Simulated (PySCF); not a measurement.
Gas-phase reaction: 3 B₂H₆ + 2 C₆H₆ → 6 BH + 3 C₄H₈ (trans-2-butene)

Computed with PySCF and rigid-rotor harmonic-oscillator thermochemistry at 1 bar. † marks an energy on the PBE0/def2-TZVP geometry and frequencies; other levels use their own. MP2 freezes the core. 6-31G* has spherical d functions here. All species are closed-shell singlets. B3LYP is the form with VWN-RPA correlation. MP2 isn't extrapolated to the basis-set limit; its ΔH°(298 K) is 2513.8 kJ in def2-SVP and 2519.3 kJ in def2-TZVPP. The harmonic model lacks anharmonicity and excited electronic states, which grow with temperature; levels with a mode under 35 cm⁻¹ are left out. Internal rotation in C₄H₈ (trans-2-butene) is treated as a harmonic vibration of one conformer, which makes the entropy rough.

```tsv
level	ΔE electronic, kJ	ΔH°(298 K), kJ	ΔS°(298 K), J/K	ΔG°(1400 K), kJ
B3LYP/def2-TZVP†	2463	2412	673	1437
BLYP/def2-TZVP†	2436	2385	673	1410
HF/6-31G*	2100	2049	678	1060
MP2/def2-SVP†	2565	2514	673	1539
MP2/def2-TZVPP†	2571	2519	673	1545
PBE/def2-SVP	2691	2642	670	1675
PBE0/def2-TZVP	2616	2565	673	1591
LDA/def2-TZVP†	2967	2916	673	1942
ωB97M-V/def2-TZVP†	2453	2402	673	1427
ωB97X-V/def2-TZVP†	2481	2430	673	1455
```
ΔH° is lowest at HF/6-31G* and highest at LDA/def2-TZVP†. No reference value is set beside these.
